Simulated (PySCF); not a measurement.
Gas-phase reaction: 2 NH₂ + 3 C₃H₆ (cyclic) = 2 (CH₃)₃N + C₃H₄ (propyne)

Method: PySCF energies (xtb for GFN2) plus ideal-gas RRHO corrections (1 bar). † marks an energy on the PBE0/def2-TZVP geometry and frequencies; other levels use their own. MP2 freezes the core. Open shells (unrestricted): NH₂ (multiplicity 2); the rest are closed-shell singlets. GFN2 has no spin-polarisation term. MP2 isn't extrapolated to the basis-set limit.

MP2/def2-SVP† gives ΔH°(298 K) = -412 kJ.

**Question.** What do GFN2-xTB, PBE0/def2-TZVP, HF/def2-TZVP† give?

**Answer.** GFN2-xTB: -684 kJ; PBE0/def2-TZVP: -351 kJ; HF/def2-TZVP†: -239 kJ. For scale, ΔH°(298 K) is -412 kJ at this level, -392 kJ at ωB97M-V/def2-TZVP†, and runs from -684 to -239 kJ over the 19 levels computed.
